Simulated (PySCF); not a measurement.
Gas-phase reaction: 3 SiH₃Cl → SiH₄ + H₃SiSiCl₃ + H₂

Energies from PySCF (xtb for GFN2), thermal terms from the rigid-rotor harmonic-oscillator model, ideal gas at 1 bar. † marks an energy on the PBE0/def2-TZVP geometry and frequencies; other levels use their own. CCSD(T) freezes the core. All species are closed-shell singlets. H₃SiSiCl₃: computed as isolated molecules; such fragments, hydroxides, amides, oligomers or adducts are transient or little studied in the gas. CCSD(T) isn't extrapolated to the basis-set limit. The harmonic model lacks anharmonicity and excited electronic states, which grow with temperature; levels with a mode under 35 cm⁻¹ are left out. Internal rotation in H₃SiSiCl₃ is treated as a harmonic vibration of one conformer, which makes the entropy rough.

ΔH° and ΔS° at 298 K: CCSD(T)/def2-SVP† 4 kJ, -41 J/K; GFN2-xTB 155 kJ, -26 J/K; M06-2X/def2-TZVP† 1 kJ, -41 J/K; PBE/def2-SVP -19 kJ, -40 J/K.

**Question.** With the heat capacities included, give log10 K (1 bar) at 500, 600, 800, 1000, 2500 K from CCSD(T)/def2-SVP†, GFN2-xTB, M06-2X/def2-TZVP†, PBE/def2-SVP.

**Answer.** 
```csv
T (K),CCSD(T)/def2-SVP†,GFN2-xTB,M06-2X/def2-TZVP†,PBE/def2-SVP
500,-2.4,-17.4,-2.0,0.1
600,-2.2,-14.6,-1.9,-0.1
800,-1.9,-11.0,-1.7,-0.3
1000,-1.7,-8.9,-1.5,-0.4
2500,-1.0,-3.5,-0.9,-0.5
```
